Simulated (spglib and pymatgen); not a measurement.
Simulated powder pattern, Cu Kα1, λ = 1.54056 Å (kinematic, ideal powder, no thermal factors, no anomalous dispersion; the 14 strongest lines at most, above 1 %, up to 2θ = 90°):

| 2θ (°) | I/Imax (%) |
|---|---|
| 21.65 | 100 |
| 35.46 | 25 |
| 36.23 | 3.1 |
| 42.60 | 6.7 |
| 44.12 | 4.9 |
| 56.05 | 13 |
| 58.90 | 2.1 |
| 63.16 | 5.2 |
| 64.67 | 5.9 |
| 69.55 | 3.8 |
| 75.04 | 3.1 |
| 78.27 | 4.1 |
| 81.02 | 3.5 |
| 88.10 | 2.6 |

Task: Pick the candidate that matches the pattern.
A) SiO2, I-42d (No. 122), a = b = 4.9546 Å, c = 7.3113 Å, α = β = γ = 90.00°
B) SiO2, P3₁21 (No. 152), a = b = 4.9150 Å, c = 5.4313 Å, α = β = 90.00°, γ = 120.00°
C) SiO2, P3₂21 (No. 154), a = b = 4.9166 Å, c = 5.4316 Å, α = β = 90.00°, γ = 120.00°
D) SiO2, P6₄22 (No. 181), a = b = 5.0605 Å, c = 5.5414 Å, α = β = 90.00°, γ = 120.00°

Result: A, SiO2, I-42d (No. 122), a = b = 4.9546 Å, c = 7.3113 Å, α = β = γ = 90.00°

Other candidates: SiO2, DFT-relaxed, Materials Project mp-10851; SiO2, DFT-relaxed, Materials Project mp-6930; SiO2, DFT-relaxed, Materials Project mp-7000.

The structure is the DFT-relaxed one (GGA, GGA+U or r2SCAN) of Materials Project entry mp-546794. Analysis: spglib and pymatgen, 0.01 Å.
